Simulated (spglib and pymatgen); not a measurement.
# Li₃VO₄: one structure

```cif
data_Li6O8V2
_chemical_formula_sum 'Li6 V2 O8'
_space_group_name_H-M_alt 'Pmn21'
_space_group_IT_number 31
_space_group_name_Hall 'P 2ac -2'
_cell_length_a 6.28072
_cell_length_b 5.41504
_cell_length_c 4.91455
_cell_angle_alpha 90.000
_cell_angle_beta 90.000
_cell_angle_gamma 90.000
loop_
_atom_site_label
_atom_site_type_symbol
_atom_site_symmetry_multiplicity
_atom_site_Wyckoff_symbol
_atom_site_fract_x
_atom_site_fract_y
_atom_site_fract_z
_atom_site_occupancy
Li1 Li 4 b 0.24706 0.66752 0.00991 1
Li2 Li 2 a 0.50000 0.16596 0.01163 1
V1 V 2 a 0.00000 0.16941 0.00101 1
O1 O 4 b 0.22612 0.32018 0.11110 1
O2 O 2 a 0.00000 0.17237 0.65136 1
O3 O 2 a 0.00000 0.86693 0.10978 1
```

**Question.** Compute the powder pattern for Cu Kα1 radiation (λ = 1.54056 Å).

**Answer.** Simulated powder pattern, Cu Kα1, λ = 1.54056 Å (kinematic, ideal powder, no thermal factors, no anomalous dispersion; the 30 strongest lines at most, above 1 %, up to 2θ = 90°):

| 2θ (°) | I/Imax (%) | hkl |
|---|---|---|
| 16.36 | 30 | (010) |
| 21.65 | 91 | (110) |
| 22.96 | 100 | (101) |
| 24.44 | 61 | (011) |
| 28.32 | 24 | (111) |
| 28.40 | 22 | (200) |
| 32.94 | 58 | (210) |
| 33.06 | 30 | (020) |
| 36.09 | 11 | (120) |
| 36.54 | 47 | (002) |
| 37.81 | 30 | (211) |
| 37.91 | 15 | (021) |
| 40.63 | 7.8 | (121) |
| 42.87 | 14 | (112) |
| 46.91 | 6.7 | (202) |
| 47.15 | 7.0 | (301) |
| 48.04 | 12 | (221) |
| 50.01 | 16 | (212) |
| 50.09 | 8.2 | (022) |
| 50.23 | 6.9 | (311) |
| 52.30 | 6.5 | (122) |
| 56.18 | 9.4 | (131) |
| 58.15 | 6.1 | (103) |
| 58.76 | 16 | (400) |
| 58.97 | 31 | (230) |
| 66.61 | 24 | (213) |
| 66.68 | 12 | (023) |
| 71.21 | 8.5 | (402) |
| 71.40 | 17 | (232) |
| 71.58 | 6.8 | (331) |

Coordinates from mp-19219 of the Materials Project (computed, not measured). (spglib and pymatgen; tolerance 0.01 Å.)
